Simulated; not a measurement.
DFT, LDA, plane waves, the program's default PAW files: Te2W, long cell, atoms displaced (from the phase in space group 194, mp-1019322) (Te8W4), 12 atoms. Basis and mesh were picked for this test and aren't claimed converged.

```yaml
cell: 3.56, 3.56, 29.69 Å; 90, 90, 120°
distance_to_the_nearest_atom: 2.66 to 2.77 Å
task: single point
k mesh: 8×8×1
hamiltonian.xc: lda
kind_of_files: paw
scf.occupations.method: fermi_dirac
scf.occupations.width: 0.05 eV
output.forces: true
binding of workers (--pin): off
k-point pools (--kpoint-pools): 1
memory maximum (--max-ram): 8GiB
accuracy: medium (default)
basis.precision: auto (default)
basis.xc_grid: 1 (default)
scf.eigensolver.kind: auto (default)
scf.mixing.algorithm: auto (default)
scf.mixing.preconditioner: auto (default)
scf.convergence.dr2_threshold: 3.262e-07 (default)
scf.lower_state_search: light (default)
k-points after symmetry: 34
bands_at_the_start: 104
electrons: 184
plane waves at Γ: 6285
cutoff (eV): 420
FFT grid: 24×24×200
symmetry_operations: 1
```

One run each. The counts of a restarted run leave out the earlier run.

All on 4 threads. Base settings, kept where nothing else is said: earlier_run = none (default) (scf.initial_density.chi_scale, scf.initial_density.normalization, checkpoint.read, checkpoint.density_extrapolation, kpoints.initial_grid not set). The settings tried:
- scf.initial_density.chi_scale = 0.1
- checkpoint.read = first.ck, earlier_run = first_atom_moved_ang=0 orbitals_saved=false scf.convergence.dr2_threshold=0.001
- scf.initial_density.chi_scale = 0, scf.initial_density.normalization = cell
- checkpoint.read = first.ck, earlier_run = first_atom_moved_ang=0.3 orbitals_saved=false
- checkpoint.read = first.ck, earlier_run = first_atom_moved_ang=0.03 orbitals_saved=true, checkpoint.density_extrapolation = none
- checkpoint.read = first.ck, earlier_run = first_atom_moved_ang=0.1 orbitals_saved=false
- checkpoint.read = first.ck, earlier_run = first_atom_moved_ang=0.1 orbitals_saved=false, checkpoint.density_extrapolation = follow_atoms
- checkpoint.read = first.ck, earlier_run = first_atom_moved_ang=0.03 orbitals_saved=false
- kpoints.initial_grid = auto
- checkpoint.read = first.ck, earlier_run = first_atom_moved_ang=0 orbitals_saved=false hamiltonian.xc=pbe
- checkpoint.read = first.ck, earlier_run = first_atom_moved_ang=0 orbitals_saved=false kpoints.mp_grid.grid=4×4×1
- checkpoint.read = first.ck, earlier_run = first_atom_moved_ang=0.1 orbitals_saved=false, checkpoint.density_extrapolation = none
- checkpoint.read = first.ck, earlier_run = first_atom_moved_ang=0 orbitals_saved=true scf.convergence.dr2_threshold=0.001
- the base settings

Question: Name the extremes by SCF iterations (all cycles of the run, searches included): fewest, most, and any that don't converge.

Answer: Fewest SCF iterations (all cycles of the run, searches included), with those close behind: checkpoint.read = first.ck, earlier_run = first_atom_moved_ang=0 orbitals_saved=false scf.convergence.dr2_threshold=0.001 (5); checkpoint.read = first.ck, earlier_run = first_atom_moved_ang=0 orbitals_saved=true scf.convergence.dr2_threshold=0.001 (5); checkpoint.read = first.ck, earlier_run = first_atom_moved_ang=0.03 orbitals_saved=false (7); checkpoint.read = first.ck, earlier_run = first_atom_moved_ang=0 orbitals_saved=false kpoints.mp_grid.grid=4×4×1 (7); checkpoint.read = first.ck, earlier_run = first_atom_moved_ang=0.1 orbitals_saved=false (8); checkpoint.read = first.ck, earlier_run = first_atom_moved_ang=0.1 orbitals_saved=false, checkpoint.density_extrapolation = follow_atoms (8). Most among those that reach the base run's result: checkpoint.read = first.ck, earlier_run = first_atom_moved_ang=0.1 orbitals_saved=false, checkpoint.density_extrapolation = none (22); checkpoint.read = first.ck, earlier_run = first_atom_moved_ang=0.03 orbitals_saved=true, checkpoint.density_extrapolation = none (20). All converged.

```
setting                                                                                                                                   SCF iterations (all cycles of the run, searches included)  applications of H to a band        end
----------------------------------------------------------------------------------------------------------------------------------------  ---------------------------------------------------------  ---------------------------  ---------
checkpoint.read = first.ck, earlier_run = first_atom_moved_ang=0 orbitals_saved=false scf.convergence.dr2_threshold=0.001                                                                         5                        49970  converged
checkpoint.read = first.ck, earlier_run = first_atom_moved_ang=0 orbitals_saved=true scf.convergence.dr2_threshold=0.001                                                                          5                        36740  converged
checkpoint.read = first.ck, earlier_run = first_atom_moved_ang=0.03 orbitals_saved=false                                                                                                          7                        60785  converged
checkpoint.read = first.ck, earlier_run = first_atom_moved_ang=0 orbitals_saved=false kpoints.mp_grid.grid=4×4×1                                                                                  7                        57141  converged
checkpoint.read = first.ck, earlier_run = first_atom_moved_ang=0.1 orbitals_saved=false                                                                                                           8                        64643  converged
checkpoint.read = first.ck, earlier_run = first_atom_moved_ang=0.1 orbitals_saved=false, checkpoint.density_extrapolation = follow_atoms                                                          8                        64643  converged
the base settings                                                                                                                                                                                 9                        56695  converged
checkpoint.read = first.ck, earlier_run = first_atom_moved_ang=0.3 orbitals_saved=false                                                                                                           9                        66686  converged
checkpoint.read = first.ck, earlier_run = first_atom_moved_ang=0 orbitals_saved=false hamiltonian.xc=pbe                                                                                          9                        63593  converged
scf.initial_density.chi_scale = 0, scf.initial_density.normalization = cell                                                                                                                      10                        66984  converged
scf.initial_density.chi_scale = 0.1                                                                                                                                                              11                        77739  converged
kpoints.initial_grid = auto                                                                                                                                                                      16                        72914  converged
checkpoint.read = first.ck, earlier_run = first_atom_moved_ang=0.03 orbitals_saved=true, checkpoint.density_extrapolation = none                                                                 20                       124403  converged
checkpoint.read = first.ck, earlier_run = first_atom_moved_ang=0.1 orbitals_saved=false, checkpoint.density_extrapolation = none                                                                 22                       170384  converged
```

Keys are those of the program.
